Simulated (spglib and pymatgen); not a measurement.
# TaTe4Ir structure problem

```yaml
crystal:
  lattice:
    - [3.80805, 0.00000, 0.00000]
    - [0.00000, 12.60488, 0.00000]
    - [0.00000, 0.00000, 14.09992]
  atoms:
    - { symbol: Ta, position: [0.00000, 0.05230, 0.00470] }
    - { symbol: Ta, position: [0.50000, 0.94770, 0.50470] }
    - { symbol: Ta, position: [0.00000, 0.26910, 0.49040] }
    - { symbol: Ta, position: [0.50000, 0.73090, 0.99040] }
    - { symbol: Te, position: [0.50000, 0.10670, 0.13860] }
    - { symbol: Te, position: [0.00000, 0.89330, 0.63860] }
    - { symbol: Te, position: [0.50000, 0.15180, 0.60170] }
    - { symbol: Te, position: [0.00000, 0.84820, 0.10170] }
    - { symbol: Te, position: [0.50000, 0.32290, 0.35610] }
    - { symbol: Te, position: [0.00000, 0.67710, 0.85610] }
    - { symbol: Te, position: [0.50000, 0.43500, 0.90170] }
    - { symbol: Te, position: [0.00000, 0.56500, 0.40170] }
    - { symbol: Te, position: [0.00000, 0.06570, 0.39470] }
    - { symbol: Te, position: [0.50000, 0.93430, 0.89470] }
    - { symbol: Te, position: [0.00000, 0.19240, 0.86460] }
    - { symbol: Te, position: [0.50000, 0.80760, 0.36460] }
    - { symbol: Te, position: [0.00000, 0.34670, 0.09010] }
    - { symbol: Te, position: [0.50000, 0.65330, 0.59010] }
    - { symbol: Te, position: [0.00000, 0.41200, 0.62820] }
    - { symbol: Te, position: [0.50000, 0.58800, 0.12820] }
    - { symbol: Ir, position: [0.00000, 0.53450, 0.99890] }
    - { symbol: Ir, position: [0.50000, 0.46550, 0.49890] }
    - { symbol: Ir, position: [0.00000, 0.75310, 0.49340] }
    - { symbol: Ir, position: [0.50000, 0.24690, 0.99340] }
```

Problem. Give it as an XYZ file.

Solution. 
```xyz
24
Lattice="3.8081 0.0000 0.0000 0.0000 12.6049 0.0000 0.0000 0.0000 14.0999" Properties=species:S:1:pos:R:3 pbc="T T T"
Ta     0.0000     0.6592     0.0663
Ta     1.9040    11.9456     7.1162
Ta     0.0000     3.3920     6.9146
Ta     1.9040     9.2129    13.9646
Te     1.9040     1.3449     1.9542
Te     0.0000    11.2599     9.0042
Te     1.9040     1.9134     8.4839
Te     0.0000    10.6915     1.4340
Te     1.9040     4.0701     5.0210
Te     0.0000     8.5348    12.0709
Te     1.9040     5.4831    12.7139
Te     0.0000     7.1218     5.6639
Te     0.0000     0.8281     5.5652
Te     1.9040    11.7767    12.6152
Te     0.0000     2.4252    12.1908
Te     1.9040    10.1797     5.1408
Te     0.0000     4.3701     1.2704
Te     1.9040     8.2348     8.3204
Te     0.0000     5.1932     8.8576
Te     1.9040     7.4117     1.8076
Ir     0.0000     6.7373    14.0844
Ir     1.9040     5.8676     7.0345
Ir     0.0000     9.4927     6.9569
Ir     1.9040     3.1121    14.0069
```

Coordinates from mp-17287 of the Materials Project (computed, not measured). (spglib and pymatgen; tolerance 0.01 Å.)
